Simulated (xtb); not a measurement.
GeBr₄, SMILES [Br][Ge]([Br])([Br])[Br]. All values are semi-empirical tight-binding results from xtb (GFN2-xTB unless named), good for trends rather than for accurate numbers. The structure is a stationary point at GFN2-xTB. The isomer is the one that the SMILES or the coordinates give; other isomers of the formula were not compared.

For metal compounds this method's bond lengths and energies can be far off.

Computed properties:
- point group as xtb finds it: Td
- orbital gap: 3.15 eV
- zero-point energy: 1.9 kcal/mol
- G − E(el) at 298.15 K (modified RRHO): -21.2 kcal/mol
